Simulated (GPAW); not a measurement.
**Hf2NO2 MXene monolayer: simulated STM images**

What would a tunnelling microscope show on Hf2NO2 MXene monolayer?

Method: GPAW, PAW setups; layer in a repeated cell with vacuum, relaxation of atoms and in-plane cell, in the first sound run; inputs show where later runs differ, in GPAW 26.7.0.

Report form: the programs' logs are mostly left out.

## 1. Set-up

The cell holds 5 atoms: 2 O, 2 Hf and 1 N. Its edges and angles: a = 3.217 Å, b = 3.217 Å, c = 19.025 Å, α = 90.0°, β = 90.0°, γ = 120.0°. Vacuum lies along c.

## 2. Relaxation

Forces are removed first; all later runs use this geometry.

run.py reads:

```python
import json
import numpy as np
from ase import Atoms
from ase.filters import FrechetCellFilter
from ase.optimize import BFGS
from gpaw import GPAW, PW

slab = Atoms(
    ['O', 'Hf', 'N', 'Hf', 'O'],
    positions=[
        [-0.00000, 1.85762, 7.00000],
        [1.60875, 0.92881, 8.24276],
        [0.00000, 0.00000, 9.51230],
        [-0.00000, 1.85762, 10.78184],
        [1.60875, 0.92881, 12.02460]],
    cell=[[3.2175, 0.0, 0.0], [-1.60875, 2.78644, 0.0], [0.0, 0.0, 19.0246]],
    pbc=[True, True, True])

slab.calc = GPAW(mode=PW(600), xc='PBE', kpts={'size': (12, 12, 1), 'gamma': True},
                 occupations={'name': 'fermi-dirac', 'width': 0.05}, nbands='160%',
                 convergence={'density': 1e-05}, maxiter=200,
                 symmetry={'tolerance': 1e-3}, txt='slab.txt')
result = {}
# The in-plane cell is free; stress needs a cell that repeats along all three vectors
path = []
opt = BFGS(FrechetCellFilter(slab, mask=[1, 1, 0, 0, 0, 1]), maxstep=0.2)
opt.attach(lambda: path.append((slab.get_potential_energy(), slab.positions.tolist(), slab.get_forces().tolist())))
result['relaxed'] = bool(opt.run(fmax=0.02, steps=45))
result['path'] = path
result['cell'] = slab.cell.tolist()
print('in-plane lattice', slab.cell.cellpar().round(4)[[0, 1, 5]])
energy = slab.get_potential_energy()
fermi = slab.calc.get_fermi_level()
v = slab.calc.get_electrostatic_potential().mean((0, 1)) - fermi
n = slab.calc.get_pseudo_density().mean((0, 1))
L = slab.cell[2, 2]
z = np.arange(len(v)) * L / len(v)
low, high = slab.positions[:, 2].min(), slab.positions[:, 2].max()
below, above = np.interp([low - 4.8, high + 4.8], z, v)
slopes = [np.interp(x, z, np.gradient(v, z)) for x in (low - 4.8, high + 4.8)]
eps = np.array([[slab.calc.get_eigenvalues(k, s) for k in range(len(slab.calc.get_ibz_k_points()))]
                for s in range(slab.calc.get_number_of_spins())]) - fermi
top, bottom = eps[eps < 0].max(), eps[eps > 0].min()
dipole = slab.get_dipole_moment()[2]
print(f'energy {energy:.4f} eV, Fermi level {fermi:.4f} eV, dipole {dipole:.5f} e A')
print(f'potential 4.8 A off the faces, from the Fermi level: lower {below:.4f} eV, upper {above:.4f} eV')
print(f'slope of the potential there: lower {slopes[0]:.5f}, upper {slopes[1]:.5f} eV/A')
print(f'nearest levels on the mesh: {top:.4f} and {bottom:.4f} eV')
print('magnetic moment', round(slab.get_magnetic_moment(), 3))
result.update(energy=energy, fermi=fermi, dipole=dipole, below=below, above=above, slopes=slopes, edges=[top, bottom],
              z=z.tolist(), v=v.tolist(), n=n.tolist(), positions=slab.positions.tolist(),
              forces=slab.get_forces(apply_constraint=False).tolist(), moments=slab.get_magnetic_moments().tolist())
json.dump(result, open('result.json', 'w'))
```

On the command line:

```console
$ OMP_NUM_THREADS=1 OPENBLAS_NUM_THREADS=1 python run.py
```

It took 10 min on 1 thread of Arm Neoverse V2, shared host; peak memory 0.48 GiB.

This step gave:

| Item | Value |
| --- | --- |
| dipole along the normal | -1.55e-4 e·Å |
| levels nearest the Fermi level on the mesh | -0.02251, 0.02234 eV from the Fermi level |

The electrostatic potential energy of an electron (without an applied field's), less the Fermi level, planar mean by z:

```tsv
z (Å)	electrostatic potential energy of an electron (without an applied field's), less the Fermi level, planar mean (eV)
0.0	4.66
0.5	4.66
1.0	4.66
1.5	4.66
2.0	4.66
2.5	4.66
3.0	4.66
3.5	4.66
4.0	4.66
4.5	4.66
5.0	4.65
5.5	4.59
6.0	4.27
6.5	2.25
7.0	-8.67
7.5	-13.0
8.0	-22.7
8.5	-18.6
9.0	-7.81
9.5	-13.2
10.0	-7.73
10.5	-17.9
11.0	-23.1
11.5	-13.2
12.0	-9.47
12.5	2.04
13.0	4.23
13.5	4.59
14.0	4.65
14.5	4.66
15.0	4.66
15.5	4.66
16.0	4.66
16.5	4.66
17.0	4.66
17.5	4.66
18.0	4.66
18.5	4.66
```

The pseudo valence density, planar mean by z:

z (Å), pseudo valence density, planar mean (e/Å³) and a bar:
```
     0.00       0.00 
     0.53       0.00 
     1.06       0.00 
     1.59       0.00 
     2.11       0.00 
     2.47       0.00 
     2.99       0.00 
     3.52       0.00 
     4.05       0.00 
     4.58       0.00 
     5.11       0.00 
     5.64       0.01 
     6.17       0.05 #
     6.69       0.36 #########
     7.05       0.82 #####################
     7.57       0.80 ####################
     8.10       1.19 ##############################
     8.63       0.65 ################
     9.16       0.59 ###############
     9.69       0.66 #################
    10.22       0.52 #############
    10.75       1.13 #############################
    11.27       0.85 ######################
    11.80       0.91 #######################
    12.15       0.60 ###############
    12.68       0.10 ###
    13.21       0.01 
    13.74       0.00 
    14.27       0.00 
    14.80       0.00 
    15.33       0.00 
    15.85       0.00 
    16.38       0.00 
    16.73       0.00 
    17.26       0.00 
    17.79       0.00 
    18.32       0.00 
    18.85       0.00
```

The relaxation lowered the energy of the cell by 0.933 eV (energies extrapolated to zero smearing; the optimiser's log prints free energies). The largest force left on a free atom is 0.0017 eV/Å.

## 3. Plane waves, PBE

With the geometry fixed, the planar mean of the potential gives the vacuum level on each side.

This step: GPAW, PAW setups; slab in vacuum (GPAW 26.7.0).

The cell differs from the one that the last finished run ended in (c 19.025 → 18.695 Å).

run.py reads:

```python
import json
import numpy as np
from ase import Atoms
from ase.dft.stm import STM
from gpaw import GPAW, PW

slab = Atoms(
    ['O', 'Hf', 'N', 'Hf', 'O'],
    positions=[
        [-0.00000, 1.84684, 7.00000],
        [1.59941, 0.92342, 8.00403],
        [0.00000, -0.00000, 9.34762],
        [-0.00000, 1.84684, 10.69120],
        [1.59941, 0.92342, 11.69523]],
    cell=[[3.19882, -0.0, 0.0], [-1.59941, 2.77027, 0.0], [0.0, 0.0, 18.6952]],
    pbc=[True, True, False])

slab.calc = GPAW(mode=PW(500), xc='PBE', kpts={'size': (12, 12, 1), 'gamma': True},
                 occupations={'name': 'fermi-dirac', 'width': 0.05}, nbands='160%',
                 convergence={'density': 1e-05}, maxiter=200,
                 poissonsolver={'dipolelayer': 'xy'},
                 symmetry={'tolerance': 1e-3}, txt='slab.txt')
result = {}
energy = slab.get_potential_energy()
fermi = slab.calc.get_fermi_level()
v = slab.calc.get_electrostatic_potential().mean((0, 1)) - fermi
n = slab.calc.get_pseudo_density().mean((0, 1))
L = slab.cell[2, 2]
z = np.arange(len(v)) * L / len(v)
low, high = slab.positions[:, 2].min(), slab.positions[:, 2].max()
below, above = np.interp([low - 4.8, high + 4.8], z, v)
slopes = [np.interp(x, z, np.gradient(v, z)) for x in (low - 4.8, high + 4.8)]
eps = np.array([[slab.calc.get_eigenvalues(k, s) for k in range(len(slab.calc.get_ibz_k_points()))]
                for s in range(slab.calc.get_number_of_spins())]) - fermi
top, bottom = eps[eps < 0].max(), eps[eps > 0].min()
dipole = slab.get_dipole_moment()[2]
print(f'energy {energy:.4f} eV, Fermi level {fermi:.4f} eV, dipole {dipole:.5f} e A')
print(f'potential 4.8 A off the faces, from the Fermi level: lower {below:.4f} eV, upper {above:.4f} eV')
print(f'slope of the potential there: lower {slopes[0]:.5f}, upper {slopes[1]:.5f} eV/A')
print(f'nearest levels on the mesh: {top:.4f} and {bottom:.4f} eV')
print('magnetic moment', round(slab.get_magnetic_moment(), 3))
result.update(energy=energy, fermi=fermi, dipole=dipole, below=below, above=above, slopes=slopes, edges=[top, bottom],
              z=z.tolist(), v=v.tolist(), n=n.tolist(), positions=slab.positions.tolist(),
              forces=slab.get_forces(apply_constraint=False).tolist(), moments=slab.get_magnetic_moments().tolist())

# Images need the states of the whole zone, up to time reversal
slab.calc = slab.calc.fixed_density(symmetry={'point_group': False}, txt='states.txt', nbands='250%',
                                    convergence={'bands': 'CBM+1.3'})
stm = STM(slab)
result['stm'] = []
for bias in [-1.0, 1.0]:
    height = high + 3.5
    current = stm.get_averaged_current(bias, height)
    x, y, h = stm.scan(bias, current)
    i, f = divmod(height / L * stm.ldos.shape[2], 1)
    I = abs((1 - f) * stm.ldos[:, :, int(i)] + f * stm.ldos[:, :, int(i) + 1])
    print(f'bias {bias} V: mean current at 3.5 A {current:.4e}, corrugation {np.ptp(h):.4f} A')
    result['stm'].append(dict(bias=bias, current=current, h=(h - high).tolist(), I=I.tolist()))
json.dump(result, open('result.json', 'w'))
```

Elapsed: 4.6 min, on 1 thread; peak memory 0.63 GiB.

This step gave:

| Quantity | Value |
| --- | --- |
| dipole along the normal | 3.28e-4 e·Å |
| levels nearest the Fermi level on the mesh | -0.01909, 0.02446 eV from the Fermi level |
| upper work function | 4.655 eV |
| lower work function | 4.665 eV |
| corrugation -1 | 0.2778 Å |
| corrugation 1 | 0.1508 Å |

Electrostatic potential energy of an electron (without an applied field's), less the Fermi level, planar mean against z:

```tsv
z (Å)	electrostatic potential energy of an electron (without an applied field's), less the Fermi level, planar mean (eV)
0.0	4.66
0.5	4.67
1.0	4.67
1.5	4.67
2.0	4.67
2.5	4.66
3.0	4.66
3.5	4.66
4.0	4.66
4.5	4.66
5.0	4.64
5.5	4.54
6.0	3.95
6.5	0.239
7.0	-12.7
7.5	-15.1
8.0	-24.3
8.5	-13.9
9.0	-8.19
9.5	-11.4
10.0	-9.43
10.5	-22.2
11.0	-19.6
11.5	-13.1
12.0	-4.21
12.5	3.21
13.0	4.41
13.5	4.61
14.0	4.64
14.5	4.65
15.0	4.65
15.5	4.65
16.0	4.65
16.5	4.66
17.0	4.66
17.5	4.66
18.0	4.66
18.5	4.66
```

The pseudo valence density, planar mean oscillates, so the rows of the table below give means over windows of 1 Å about each position, cut where the curve ends. Its maxima inside the range that stand out by 2 % of the span (Å: e/Å³): 7.1: 0.912, 8.0: 1.20, 9.3: 0.677, 10.7: 1.20, 11.6: 0.912. Its minima: 7.4: 0.800, 8.8: 0.502, 9.9: 0.502, 11.3: 0.800.

The pseudo valence density, planar mean by z; means over each step:

```tsv
z (Å)	pseudo valence density, planar mean (e/Å³)
4	7.9e-5
5	0.00240
6	0.0919
7	0.749
8	0.969
9	0.603
10	0.646
11	0.979
12	0.555
13	0.0311
14	8.4e-4
15	2.8e-5
```

Tip height over the top atom over a1 and a2. Sample bias -1 V, constant current at the mean current 3.5 Å over the top atom.

Ten even steps from '0' (3.32 Å) to '9' (3.60 Å):
```
655666315513666556
655554346434555566
665554455445556677
765544444445567999
864443113444689999
633441014433699999
414541145414998899
756543456579987899
854444445899888899
713444317999888999
434554349998888999
665556699888788899
865568998888888899
765679987888887899
655699988899888999
656799999999999997
666799999999999976
666678647874687666
```
Columns: a1 from 0 to 0.944; rows upwards: a2 from 0 to 0.944.

Local density of states summed over the bias window over a1 and a2. Sample bias -1 V, constant height 3.5 Å over the top atom.

Ten even steps from '_' (3.71 × 1e-7 arbitrary) to '@' (9.00 × 1e-7 arbitrary):
```
****++**####++++####++++####**++****
**++++****++==**##**==++****++++**##
##****++++====****====++++****######
%%##**++====------====++**##%%%%%%%%
%%##++====::....::====++##%%@@@@@@@@
##++====--..__..--====++##@@@@@@@@@@
**++****--....--****++**%%%%%%%%%%%%
######**--::--**######%%%%%%%%%%%%%%
%%##**========**##%%@@@@@@@@@@@@@@@@
##++==========++##@@@@@@@@@@@@@@@@@@
**++++++++++++**%%@@@@@@@@@@@@@@@@%%
####**++**####%%%%@@@@@@@@@@@@@@%%%%
%%##****##%%@@%%%%@@@@@@@@@@@@%%%%@@
%%**++**%%@@@@%%%%@@@@@@@@@@%%%%@@@@
##++++##%%@@@@%%%%@@@@@@@@%%%%@@@@%%
******##%%@@@@%%%%@@@@@@%%%%@@@@%%##
****####%%@@@@%%%%@@@@%%%%@@@@%%####
******##%%%%##**##%%##**##%%%%##****
```
Columns: a1 from 0 to 0.944; rows upwards: a2 from 0 to 0.944.

Tip height over the top atom over a1 and a2. Sample bias 1 V, constant current at the mean current 3.5 Å over the top atom.

Ten even steps from '_' (3.44 Å) to '@' (3.59 Å):
```
____..----..::++####++::..----..____
__..::--::::==++++++==::::--::..____
::--------============--------::____
==--::----==------==----::--==--::--
==..::====::....::====::..==********
--::====--..__..--====::--**##**##**
==++++==--....--==++++====++====++==
%%##++==--::--==++##%%**==========**
@@##++========++##@@%%==--====--==%%
%%++====--====++%%%%++==++**++==++%%
==::::----::::==**====++%%%%++====**
--..::--::..--====--++%%@@%%++--====
==--------==**++====**%%%%**====++**
==--::--==**##======++++++======##**
::....::--****====--====--====****--
________::**##++====++====++##**::__
________--****==**%%%%**==****--____
..____::====--==%%@@%%==--====::____
```
Columns: a1 from 0 to 0.944; rows upwards: a2 from 0 to 0.944.

Local density of states summed over the bias window over a1 and a2. Sample bias 1 V, constant height 3.5 Å over the top atom.

Values in units of 1e-6 arbitrary, 12 rows by 16 columns, each cell a mean:
```
1.4 1.5 1.5 1.6 1.6 1.6 1.7 1.8 1.8 1.7 1.6 1.6 1.6 1.5 1.4 1.4
1.5 1.5 1.6 1.6 1.6 1.6 1.7 1.7 1.7 1.6 1.6 1.6 1.6 1.5 1.5 1.5
1.7 1.6 1.6 1.6 1.6 1.6 1.6 1.6 1.6 1.6 1.6 1.6 1.7 1.7 1.6 1.7
1.6 1.6 1.6 1.6 1.6 1.5 1.5 1.6 1.7 1.6 1.6 1.6 1.7 1.7 1.7 1.7
1.7 1.7 1.7 1.6 1.5 1.5 1.6 1.7 1.7 1.7 1.7 1.7 1.7 1.7 1.7 1.7
1.9 1.8 1.7 1.7 1.6 1.6 1.7 1.8 1.9 1.8 1.7 1.6 1.7 1.6 1.7 1.8
1.7 1.6 1.6 1.6 1.6 1.6 1.7 1.8 1.8 1.7 1.7 1.8 1.7 1.7 1.7 1.8
1.6 1.5 1.5 1.6 1.5 1.6 1.7 1.7 1.7 1.7 1.8 1.8 1.8 1.7 1.7 1.7
1.7 1.6 1.6 1.6 1.7 1.7 1.7 1.7 1.7 1.7 1.8 1.8 1.7 1.7 1.7 1.7
1.6 1.5 1.5 1.6 1.7 1.7 1.7 1.6 1.6 1.7 1.7 1.7 1.7 1.7 1.7 1.7
1.4 1.4 1.4 1.5 1.7 1.7 1.7 1.7 1.7 1.7 1.7 1.7 1.7 1.7 1.6 1.5
1.4 1.4 1.5 1.6 1.7 1.7 1.7 1.8 1.9 1.8 1.7 1.7 1.7 1.6 1.5 1.4
```
Columns: a1 from 0 to 0.944; rows upwards: a2 from 0 to 0.944.

The potential is flat to 0.002 eV/Å where it is read, so the vacuum is wide enough.

## 4. A changed run

One more run, with changed settings.

Changes to run.py since step 3:

```diff
@@ -3,3 +3,2 @@
 from ase import Atoms
-from ase.dft.stm import STM
 from gpaw import GPAW, PW
@@ -17,5 +16,5 @@
 
-slab.calc = GPAW(mode=PW(500), xc='PBE', kpts={'size': (12, 12, 1), 'gamma': True},
+slab.calc = GPAW(mode=PW(500), xc='pbe96', kpts={'size': (12, 12, 1), 'gamma': True},
                  occupations={'name': 'fermi-dirac', 'width': 0.05}, nbands='160%',
-                 convergence={'density': 1e-05}, maxiter=200,
+                 convergence={'density': 1e-05}, maxiter=100,
                  poissonsolver={'dipolelayer': 'xy'},
@@ -44,16 +43,2 @@
               forces=slab.get_forces(apply_constraint=False).tolist(), moments=slab.get_magnetic_moments().tolist())
-
-# Images need the states of the whole zone, up to time reversal
-slab.calc = slab.calc.fixed_density(symmetry={'point_group': False}, txt='states.txt', nbands='250%',
-                                    convergence={'bands': 'CBM+1.3'})
-stm = STM(slab)
-result['stm'] = []
-for bias in [-1.0, 1.0]:
-    height = high + 3.5
-    current = stm.get_averaged_current(bias, height)
-    x, y, h = stm.scan(bias, current)
-    i, f = divmod(height / L * stm.ldos.shape[2], 1)
-    I = abs((1 - f) * stm.ldos[:, :, int(i)] + f * stm.ldos[:, :, int(i) + 1])
-    print(f'bias {bias} V: mean current at 3.5 A {current:.4e}, corrugation {np.ptp(h):.4f} A')
-    result['stm'].append(dict(bias=bias, current=current, h=(h - high).tolist(), I=I.tolist()))
 json.dump(result, open('result.json', 'w'))
```

The job ended after 0.76 s (1 thread; peak memory 0.1 GiB).

The run ended with an error.

The program's message: “NameError: Unknown functional: pbe96.”

The change that led to it: xc = "pbe96".

## 5. Outcome

| Item | Value |
| --- | --- |
| work function, upper and lower face | 4.655 and 4.665 eV |
| dipole along the normal | 3.3e-4 e Å, near the numerical noise |
| corrugation at -1 V | 0.278 Å as printed, 0.21 Å or less without short-wave noise |
| corrugation at 1 V | 0.151 Å as printed, 0.095 Å or less without short-wave noise |

In words: At -1 V and 1 V GPAW's map carries short-wave noise, which can't be real at this height: without waves under 1.5 Å it spans 0.21 Å against 0.28 Å printed and 0.095 Å against 0.15 Å printed. The reading below uses the filtered value, which may still be too high. The corrugation at constant current is largest at -1 V, where the tip height varies by 0.21 Å over the cell. Negative sample bias images filled states, positive bias empty ones. The images are of Tersoff-Hamann type: an s-wave tip, no tip-sample forces, heights closer than in a microscope. The small printed dipole stands for a step of -6.7 meV from the lower to the upper face, and the probes find -9.9 meV; values this small are near the numerical noise of both. The cell holds an odd number of electrons, so without spin polarisation it must come out metallic and without a moment, whatever its true state. The layer's cell and atoms come from the relaxation; spin-orbit coupling and temperature are left out.

[Logs are printed without paths, hosts, clocks, repeated set-up lines and the standing remarks that a program may print on its own settings, such as how far it seeks lower states.]

[Hosts, paths, dates, database ids (printed as entryN), source tags and the programs' standing remarks are cut or masked in the printed files.]
